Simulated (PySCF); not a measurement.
Gas-phase reaction: SeF4 + 2 HF → SeF6 + 2 H

Computed with PySCF and rigid-rotor harmonic-oscillator thermochemistry at 1 bar. † marks an energy on the PBE0/def2-TZVP geometry and frequencies; other levels use their own. MP2 freezes the core. 6-31G* has spherical d functions here. Open shells (unrestricted): H (multiplicity 2); the rest are closed-shell singlets. B3LYP is the form with VWN-RPA correlation. Se: all electrons, no relativistic terms. MP2 isn't extrapolated to the basis-set limit.

ωB97M-V/def2-TZVP† gives ΔH°(298 K) = 579 kJ.

Q: What do MP2/def2-SVP†, B3LYP/6-31G*, PBE/def2-TZVP† give?

A: MP2/def2-SVP†: 526 kJ; B3LYP/6-31G*: 535 kJ; PBE/def2-TZVP†: 587 kJ. For scale, ΔH°(298 K) is 579 kJ at this level, 562 kJ at ωB97X-V/def2-TZVP†, and runs from 470 to 644 kJ over the 19 levels computed.
